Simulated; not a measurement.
# Screened interactions in NbI2 (1T sheet)

Wanted: the parameters of a Hubbard-Kanamori model for NbI2 (1T sheet).

Calculated with an electronic-structure code; non-magnetic PBE, then constrained RPA, plane waves, PAW.

**1. The starting structure**

The cell holds 3 atoms: 1 Nb and 2 I. Its edges and angles: a = 3.685 Å, b = 3.685 Å, c = 30.818 Å, α = 90.0°, β = 90.0°, γ = 120.0°. Vacuum lies along c.

The structure was relaxed with PBE. The structure was generated from a model, not taken from a measurement. The runs that relaxed it are not among those shown. The program's search for lower electronic states was switched off, so nothing shows that the state found is the lowest. Spin-orbit coupling is left out unless a step names it. The default PAW set here is soft_2. Its files were made with PBE. The Coulomb interaction is cut off across the vacuum.

**2. PBE bands and orbital weights**

This step: DFT, PBE, plane waves, PAW.

input.yaml

```yaml
crystal:
  lattice:
    - [0.0, 2.60535956, 2.60535956]
    - [2.60535956, -2.60535956, 0.0]
    - [17.79295725, 17.79295725, -17.79295725]
  atoms:
    - { symbol: Nb, position: [0.0, 0.0, 0.3165189061] }
    - { symbol: I, position: [0.3333333333, 0.6666666667, 0.3789398227] }
    - { symbol: I, position: [0.6666666667, 0.3333333333, 0.2540979895] }
  periodic: [true, true, false]
kpoints:
  mp_grid: { grid: [6, 6, 1] }
  band_path:
    path:
      - [0.0, 0.0, 0.0]
      - [0.5, 0.0, 0.0]
      - [0.33333333, 0.33333333, 0.0]
      - [0.0, 0.0, 0.0]
    npoints: 10
hamiltonian:
  xc: pbe
scf:
  occupations: { method: gaussian, width: 0.08 }
  n_extra_bands: 19
  max_iter: 150
  lower_state_search: "off"
output:
  eigenvalues: true
  forces: true
  stress: true
  fatbands: true
  write_density: true
  write_potential: true
  elf: true
  volumetric_format: npy
```

Started as:

```sh
$ dft run input.yaml --threads 8 --pin off --max-ram 14745MiB --backend cpu --events-out ev --progress --plain --runs-dir out
```

Numbers of over 12 decimals in the logs are rounded to 6 here.

What it wrote:

```text
scf.n_extra_bands = 19 over 24 filled bands (N_el = 47.0): the run solves 43 bands
Engine: dft, x86_64-unknown-linux-gnu
Pseudopotentials: kind: paw
Pseudopotential: Nb, paw, valence charge 13, recommended cutoff 420 eV (normal), Nb.paw
Pseudopotential: I, paw, valence charge 17, recommended cutoff 420 eV (normal), I.paw
Functional definition: PBE
  parameter kappa = 0.804
  parameter beta = 0.066725
  exchange = pbe_x(kappa = kappa, mu = beta*pi^2/3)
  correlation = pbe_c(beta = beta)
Crystal: 3 atoms, lattice volume = 362.330 Å³
Basis set: ecut = 420 eV, 7075 PW (Γ), exchange–correlation on 50×50×432 points (8 copies of the dense FFT grid, shifted against one another)
Bands: 43, of which v1, the nominal top of the filled ones, is band 24 counted from 1 (23 counted from 0)
Symmetry: 12 space group operations
Space group: P-3m1 (ITA 164), of the structure as read, at distance tolerance 7.1e-5 Å
k-points: 7 of 36
Non-local potential: Nb, projectors of the file, l = 0: 3, l = 1: 2, l = 2: 2, l = 3: 1
Non-local potential: I, projectors of the file, l = 0: 2, l = 1: 2, l = 2: 2, l = 3: 2
PAW form: soft (Blöchl's): semilocal exchange-correlation on the pseudo side does not see the compensation charge
PAW one-centre angular grid: Nb, 590 points (default); XC on 64 Gauss nodes
PAW one-centre angular grid: I, 590 points (default); XC on 64 Gauss nodes
Initial density: superposition of atomic densities (neutral atoms: chi_scale 0, normalization atom), corrected by the library's trained network
Initial wavefunctions: pseudopotential atomic-orbital guess
Functional: x = pbe(κ = 0.804, μ = 0.219515), c = pbe(β = 0.066725)
SCF iter   1: F=—  HF=-19578.623085 eV  |F-HF|=—  |Δ(HF+E_count)|=         —  Δρ=1.65e-3  dr2=7.54e-3  ethr=1.77e-3  ⟨swp⟩=12.3  Hψ=2107  notcnv=0  defer=55
preconditioner: auto → LDOS  [metal: Δε(μ)=0.079 eV  Ē_g=11.804 eV  σ=0.080 eV  W_gap=0.47  n_scr=18 (ndim 8)  ℏωp=8.5 eV  f_vac=0.745  D(μ)=3.08/eV (n_scr^D=12)  β→1.0]
SCF iter   2: F=—  HF=-19578.630135 eV  |F-HF|=—  |Δ(HF+E_count)|=   7.05e-3  Δρ=8.69e-4  dr2=6.61e-3  ethr=1.60e-5  ⟨swp⟩=3.7  Hψ=669  notcnv=0  defer=85
SCF iter   3: F=—  HF=-19578.629065 eV  |F-HF|=—  |Δ(HF+E_count)|=   1.07e-3  Δρ=3.63e-4  dr2=5.60e-4  ethr=1.41e-5  ⟨swp⟩=3.0  Hψ=428  notcnv=0  defer=85
SCF iter   4: F=—  HF=-19578.628957 eV  |F-HF|=—  |Δ(HF+E_count)|=   1.08e-4  Δρ=1.50e-4  dr2=1.85e-4  ethr=1.19e-6  ⟨swp⟩=3.0  Hψ=509  notcnv=0  defer=85
SCF iter   5: F=—  HF=-19578.628934 eV  |F-HF|=—  |Δ(HF+E_count)|=   2.25e-5  Δρ=6.25e-5  dr2=3.12e-5  ethr=3.94e-7  ⟨swp⟩=3.1  Hψ=434  notcnv=0  defer=85
SCF iter   6: F=—  HF=-19578.629021 eV  |F-HF|=—  |Δ(HF+E_count)|=   8.65e-5  Δρ=1.89e-5  dr2=1.57e-6  ethr=6.65e-8  ⟨swp⟩=2.3  Hψ=352  notcnv=0  defer=85
SCF iter   7: F=-19578.629021 eV  HF=-19578.629021 eV  |F-HF|=9.38e-8  |Δ(HF+E_count)|=   6.24e-7  Δρ=3.02e-6  dr2=3.70e-8  ethr=2.13e-10  ⟨swp⟩=31.3  Hψ=3931  notcnv=0
SCF 1 converged in 7 iterations: F = -19578.629021 eV  dr2 = 3.70e-8
  greatest PAW one-centre occupation: 0.999 electrons in one spin orbital (limit 2), on the I atom at site 2 (counted from 0), in its partial waves of l = 2
NSCF: frozen V_eff on 31 k-points
WARN: The input density's exchange-correlation potential varies sharply where the density is thin. Do not read a vacuum level from v_tot or v_xc, or from such a field of the output density. On a cell that repeats whose density bears no net charge and no dipole along the vacuum's axis use v_es (v_loc + v_h of the components); under efield.dipole_correction with no amplitude use v_es + v_field, which holds any external [...]
SCF converged after 7 iterations
Free energy (F): -19578.629021 eV
Harris-Foulkes:  -19578.629021 eV  (|F-HF|=9.38e-8)
Internal energy: -19578.619245 eV  (E = F + TS)
E sigma→0 (E₀):  -19578.624133 eV
Entropy (-TS):   -0.009776 eV (-3.259 meV/atom)
Fermi energy:    -3.446147 eV
--- Per-component energies (eV) ---
  E_band       = -1513.555403
  E_kinetic    = 770.911783
  E_local      = -101738.597269  (includes V_loc(G=0)·N_el)
  E_nonlocal   = -59.770041
  E_hartree    = 50461.800996
  E_xc         = -430.383654
  E_vxc        = -468.637304  (∫ρ·V_xc dr)
  E_paw        = -12706.580781  (= ΣΔE_a)
  E_vpaw       = -941.038511  (= ΣTr[D̂ρ^β])
  E_aug_tail   = -0.000017  (compensation charges beyond the density's cutoff)
  E_ewald      = 44123.999738
  E_smearing   = -0.009776  (= −TS)
  E_closure    = -0.000000  (closes the sum)
  Σ components = -19578.629021   (vs F -19578.629021, Δ=0.00e0)
--- Forces (eV/Å), atoms counted from 1 ---
  atom   1  Nb     0.00000000     0.00000000     0.00000000
  atom   2  I     -0.00761602    -0.00761602     0.00761602
  atom   3  I      0.00761602     0.00761602    -0.00761602
  max |Σ_I F_I| component: 1.73e-18 eV/Å
--- 2D stress c σ (N/m, compression-positive) ---
        0.030357      -0.015179       0.015179
       -0.015179       0.030357       0.015179
        0.015179       0.015179       0.030357
  P = ½ c Tr σ = 0.0455 N/m
--- Band table (eV; the first three rows and the last of 7) ---
  k-point 0: bands = [... 20 lower, -5.2445, -5.2445, -4.7933, -3.9886, -3.9886, -1.9851 (-1.9851°), -1.9851 (-1.9851°), -1.0584 (-1.0588°), ... 15 higher]
  k-point 1: bands = [... 20 lower, -6.8930, -5.8629, -4.6787, -3.8072, -3.4333, -2.4908, -2.0117, -0.4251 (-0.4262°), ... 15 higher]
  k-point 2: bands = [... 20 lower, -7.2511, -6.3579, -5.1568, -3.1354, -2.7971, -1.8926, -1.8583, -0.0949 (-0.0949°), ... 15 higher]
  k-point 6: bands = [... 20 lower, -8.0335, -8.0335, -3.5140, -3.5140, -2.8742, -1.7148, -1.7148, -0.0431, ... 15 higher]
  ° read free of the cell's end (the report's vacuum.weakly_bound_levels)
```

The job ended after 5.1 s (8 threads of Intel Xeon Platinum 8375C at 2.90GHz (Ice Lake), shared host; peak memory 1 GiB).

Electronic bands along the path, in eV, zero at the Fermi level:

| point | band 21 | band 22 | band 23 | band 24 | band 25 | band 26 | band 27 | band 28 |
| --- | --- | --- | --- | --- | --- | --- | --- | --- |
| Γ | -1.80 | -1.80 | -1.35 | -0.54 | -0.54 | 1.46 | 1.46 | 2.39 |
| halfway | -3.60 | -2.73 | -1.44 | -0.12 | 0.34 | 1.12 | 1.50 | 3.46 |
| M | -4.03 | -3.05 | -1.97 | 1.01 | 1.04 | 1.67 | 2.28 | 2.77 |
| halfway | -4.40 | -4.24 | -1.10 | 0.66 | 0.92 | 1.26 | 2.18 | 3.59 |
| K | -4.59 | -4.59 | -0.07 | -0.07 | 0.57 | 1.73 | 1.73 | 3.40 |
| halfway | -3.78 | -3.43 | -0.84 | -0.58 | 0.65 | 1.02 | 1.62 | 3.77 |
| Γ | -1.80 | -1.80 | -1.35 | -0.54 | -0.54 | 1.46 | 1.46 | 2.39 |

Of the projections kept (Nb 4d, I 5p), the largest for each band there; the rest of the weight can lie on other orbitals:

```
point    band 21    band 22     band 23     band 24     band 25     band 26     band 27    band 28
    Γ  I 5p 0.99  I 5p 0.99  Nb 4d 0.79  Nb 4d 0.97  Nb 4d 0.97  Nb 4d 0.55  Nb 4d 0.55  I 5p 0.07
    M  I 5p 0.65  I 5p 0.98  Nb 4d 0.89  Nb 4d 0.74  Nb 4d 1.00  Nb 4d 0.63  Nb 4d 0.50  I 5p 0.02
    K  I 5p 0.76  I 5p 0.76  Nb 4d 0.78  Nb 4d 0.78  Nb 4d 0.86  Nb 4d 0.63  Nb 4d 0.63  I 5p 0.12
    Γ  I 5p 0.99  I 5p 0.99  Nb 4d 0.79  Nb 4d 0.97  Nb 4d 0.97  Nb 4d 0.55  Nb 4d 0.55  I 5p 0.07
```

Valence density in the ca plane at fractional y = 0.000, with atoms of Nb within 0.2 Å of it. It is the smooth field of the valence electrons, not physical close to the nuclei.

Ten steps, logarithmic in the rise over the least value, from '0' (0.0 e/Å³) to '9' (4.9 e/Å³), each cell a mean:
```
00000000000000000012235899974221100000000000
00000000000000000122334688753332110000000000
00000000000000001233433455443443211000000000
00000000000000001244443333334444321000000000
00000000000000002345543322234554421000000000
00000000000000001345543332334454321000000000
00000000000000001234443344333444321000000000
00000000000000001123334577643333210000000000
00000000000000000112234799864322100000000000
00000000000000000011235899974221100000000000
```
Columns run along c (16.0 Å, from fractional 0.03 to 0.54 of the cell), rows up along a (3.7 Å). Atoms in or near the plane, at fractional coordinates: Nb at (0.32, 0.00).

Electrostatic potential energy in the ca plane at fractional y = 0.000, with atoms of Nb within 0.2 Å of it. With pseudopotentials it is smooth inside the atoms' cores, unlike the true potential.

Ten even steps from '0' (-41 eV) to '9' (0 eV), each cell a mean:
```
99999999999999999999985000027999999999999999
99999999999999999999987300158999999999999999
99999999999999999998888755688888999999999999
99999999999999999987788888888777899999999999
99999999999999999876678999998766899999999999
99999999999999999986678999998767899999999999
99999999999999999988888877788888999999999999
99999999999999999999988521468899999999999999
99999999999999999999986100037999999999999999
99999999999999999999985000017999999999999999
```
Columns run along c (16.0 Å, from fractional 0.03 to 0.54 of the cell; values clipped at the 3rd and 97th percentile), rows up along a (3.7 Å). Atoms in or near the plane, at fractional coordinates: Nb at (0.32, 0.00).

**3. Constrained RPA: Nb t2g, bands v2 to c1, 6×6×1 mesh, medium accuracy**

Constrained RPA screens the interaction with every transition except those inside the target bands, which a later many-body model would treat itself.

This step: constrained RPA on PBE, plane waves, PAW.

input.yaml, the sections that differ from step 2:

```yaml
kpoints:
  mp_grid: { grid: [6, 6, 1] }
output:
  crpa:
    kmesh: [6, 6, 1]
    target_bands: [v2, c1]
    projections: [{ species: Nb, l: d, shell: 4, orbitals: [dxz, dyz, dxy] }]
  local_orbitals:
    kmesh: [12, 12, 1]
    orbitals: [{ species: Nb, l: d, shell: 4, orbitals: [dxz, dyz, dxy] }]
    window: { bands: [v2, c1] }
    seedname: lo
# crystal, hamiltonian, scf: as in step 2
```

What it wrote:

```text
[...]
Crystal: 3 atoms, lattice volume = 362.330 Å³
Basis set: ecut = 420 eV, 7075 PW (Γ)
Bands: 43, of which v1, the nominal top of the filled ones, is band 24 counted from 1 (23 counted from 0)
Symmetry: 12 space group operations
[...]
k-points: 7 of 36
[...]
SCF iter   1: F=—  HF=-19578.623197 eV  |F-HF|=—  |Δ(HF+E_count)|=         —  Δρ=1.65e-3  dr2=7.54e-3  ethr=1.77e-3  ⟨swp⟩=12.3  Hψ=2105  notcnv=0  defer=55
[...]
SCF iter   7: F=-19578.629018 eV  HF=-19578.629018 eV  |F-HF|=6.94e-8  |Δ(HF+E_count)|=   7.11e-7  Δρ=3.03e-6  dr2=3.74e-8  ethr=2.13e-10  ⟨swp⟩=20.7  Hψ=2739  notcnv=0
SCF 1 converged in 7 iterations: F = -19578.629018 eV  dr2 = 3.74e-8
[...]
NSCF: frozen V_eff on 22 k-points
[...]
cRPA screening: q 1/36
cRPA screening: q 2/36
cRPA screening: q 8/36 (q-point 3)
cRPA screening: q 14/36 (q-point 4)
cRPA screening: q 17/36 (q-point 8)
cRPA screening: q 23/36 (q-point 9)
cRPA screening: q 35/36 (q-point 15)
SCF converged after 7 iterations
Free energy (F): -19578.629018 eV
[...]
Internal energy: -19578.619242 eV  (E = F + TS)
E sigma→0 (E₀):  -19578.624130 eV
Entropy (-TS):   -0.009776 eV (-3.259 meV/atom)
Fermi energy:    -3.446071 eV
[...]
--- Band table (eV; the first three rows and the last of 7) ---
  k-point 0: bands = [... 20 lower, -5.2444, -5.2444, -4.7933, -3.9886, -3.9886, -1.9850, -1.9850, -1.0571, ... 15 higher]
  k-point 1: bands = [... 20 lower, -6.8930, -5.8628, -4.6786, -3.8071, -3.4332, -2.4907, -2.0116, -0.4234, ... 15 higher]
  k-point 2: bands = [... 20 lower, -7.2510, -6.3578, -5.1568, -3.1353, -2.7971, -1.8925, -1.8582, -0.0948, ... 15 higher]
  k-point 6: bands = [... 20 lower, -8.0334, -8.0334, -3.5139, -3.5139, -2.8741, -1.7147, -1.7147, -0.0430, ... 15 higher]
  the weakly bound empty levels are not read free of the cell's end (no_gap_told)
--- cRPA (band scheme, projected local orbitals): target bands 23..25 (1-based), 3 Wannier function(s), 6×6×1 mesh, 50 bands' worth read of 55 solved, ecut_chi 136.0 eV, v(q+G=0) probe_charge, pair densities all_electron ---
  bands read: the sum over 50 bands ends inside a degenerate multiplet in 3 slots, whose members it reads at an even weight; the widest, k=0: bands 50 to 51 (counted from 1) at 1/2 each
  χ-basis size per q: N_G = 1270..1355
  window electrons = 3.0000, filled by tetrahedron_uncorrected; constrained ε̄⁻¹(q = 0, 0) head = 0.580219; min gauge Gram eig = 0.4167
  Kanamori averages over each shell's own Wannier functions (sites counted from 0, functions from 1):
    Site 0, 4D, 3 of 5 d orbitals (Wannier functions 1, 2, 3; wannier90's mr 2, 3, 5):
      screened: U = 2.3461 eV, U' = 1.9024 eV, J = 0.2020 eV
      screened, to within: U = 8.8e-3 eV, U' = 8.8e-3 eV, J = 7.4e-4 eV
      bare: V = 8.8178 eV, V' = 8.1627 eV, J = 0.3037 eV
  Hermiticity witness max|P − P†| over intra, direct and exchange elements: 6.22e-15 eV (screened), 1.33e-17 eV (bare)
  Reality witness max|Im| over intra, direct and exchange elements: 1.14e-16 eV (screened), 3.78e-17 eV (bare)
```

Elapsed: 83 s, on 8 threads; peak memory 3 GiB; 10 min of CPU time.

Numbers from this step:

| Property | Result |
| --- | --- |
| U | 2.346 eV |
| U prime (inter-orbital) | 1.902 eV |
| J | 0.2020 eV |
| bare V | 8.818 eV |
| bare J | 0.3037 eV |
| stated bound on U | 0.008703 eV |
| U over bare V | 0.2661 |
| electrons in the window | 3.000 |
| head of the constrained inverse dielectric matrix | 0.5802 |
| least eigenvalue of the projection's overlap | 0.4167 |
| target functions | 3 |
| bands in the sums | 50 |
| r.m.s. miss of the model bands | 0.004429 eV |
| width of the target bands | 3.017 eV |
| weight of the projected orbitals in the window | 0.8241 |

On the Nb t2g shell, screening brings the on-site interaction from 8.8 eV down to U = 2.35 eV.

Kanamori averages over each shell's functions. Crpa shells, by row:

```
site  element  shell  orbitals  U (eV)  U' (eV)  J (eV)  bare V (eV)  bare V' (eV)  bare J (eV)  bound on U (eV)
   1       Nb     4D         3   2.346    1.902   0.202        8.818         8.163       0.3037         0.008703
```

Density-density elements U_iijj, eV. U matrix, by row:

| orbital | Nb1 dxz | Nb1 dyz | Nb1 dxy |
| --- | --- | --- | --- |
| Nb1 dxz | 2.346 | 1.902 | 1.902 |
| Nb1 dyz | 1.902 | 2.346 | 1.902 |
| Nb1 dxy | 1.902 | 1.902 | 2.346 |

Exchange elements U_ijji, eV. J matrix, by row:

| orbital | Nb1 dxz | Nb1 dyz | Nb1 dxy |
| --- | --- | --- | --- |
| Nb1 dxz | - | 0.202 | 0.202 |
| Nb1 dyz | 0.202 | - | 0.202 |
| Nb1 dxy | 0.202 | 0.202 | - |

Projected local orbitals of the target window. The electronic bands at the labelled points (eV, zero at the Fermi level; # counts the bands kept):

```csv
point,#1,#2,#3
Γ,-1.35,-0.54,-0.54
halfway,-1.44,-0.12,0.34
M,-1.97,1.01,1.04
halfway,-1.10,0.66,0.92
K,-0.07,-0.07,0.57
halfway,-0.84,-0.58,0.65
Γ,-1.35,-0.54,-0.54
```

The same for Kohn-Sham, solved directly:

```csv
point,#1,#2,#3
Γ,-1.35,-0.54,-0.54
M,-1.97,1.01,1.04
K,-0.07,-0.07,0.57
Γ,-1.35,-0.54,-0.54
```

The first set of electronic bands as a text plot (rows in eV):

```
    1.0 |                 **********
    0.9 |               **      **  *        *******
    0.7 |             ****        *  ***   **
    0.6 |                          *    ***         **
    0.5 |           **              *
    0.4 |         **  **             *                ***
    0.2 |                             **
    0.1 |       **  **                  *
    0.0 |     **                         ****            **
   -0.2 |         **                         **
   -0.3 |   **  **                      *  **              **
   -0.4 | ******                      **     *****       *******
   -0.5 |***                                   ***  *****    ****
   -0.7 |                            *            **
   -0.8 |
   -0.9 |                           *               **
   -1.0 |                                             ***
   -1.2 |   ****                   *                     ****
   -1.3 | **    **                *                          ***
   -1.4 |*        **                                            *
   -1.5 |                       **
   -1.7 |           **
   -1.8 |             **       *
   -1.9 |               *******
         Γ                   M           K                      Γ
```

Onsite levels, by row:

| orbital | level less Fermi level (eV) |
| --- | --- |
| Nb1 dxz | -0.1549 |
| Nb1 dyz | -0.1549 |
| Nb1 dxy | -0.1549 |

Largest distinct elements between sites. Hoppings, by row:

| from | to | cell | distance (Å) | t (eV) |
| --- | --- | --- | --- | --- |
| Nb1 dxz | Nb1 dxz | 1 1 0 | 3.685 | -0.5682 |
| Nb1 dxy | Nb1 dxy | 1 0 0 | 3.685 | 0.133 |
| Nb1 dxz | Nb1 dxy | 1 0 0 | 3.685 | 0.0688 |
| Nb1 dxz | Nb1 dxy | 0 -1 0 | 3.685 | 0.046 |
| Nb1 dxy | Nb1 dxy | 0 -3 0 | 11.05 | -0.028 |
| Nb1 dxy | Nb1 dxz | -2 -1 0 | 6.382 | -0.0199 |
| Nb1 dyz | Nb1 dyz | 4 0 0 | 14.74 | -0.0126 |
| Nb1 dxz | Nb1 dyz | 0 -2 0 | 7.369 | -0.0122 |
| Nb1 dxz | Nb1 dxz | -2 2 0 | 12.76 | -0.0112 |
| Nb1 dxz | Nb1 dxy | 1 3 0 | 9.748 | 0.0099 |
| Nb1 dxy | Nb1 dxy | 2 1 0 | 6.382 | 0.0097 |
| Nb1 dxy | Nb1 dxz | -3 -2 0 | 9.748 | -0.0085 |

(Continued in part 2 of 3.)

[Paths, hosts, dates, memory and timing lines, banners, echoed tables and standing remarks are left out of the program output.]

[Logs are printed without paths, hosts, clocks, repeated set-up lines and the standing remarks that a program may print on its own settings, such as how far it seeks lower states.]

[Runs of the session that timed out or met a known fault of the program may be left out.]

[Hosts, paths, dates, database ids (printed as entryN), source tags and the programs' standing remarks are cut or masked in the printed files.]
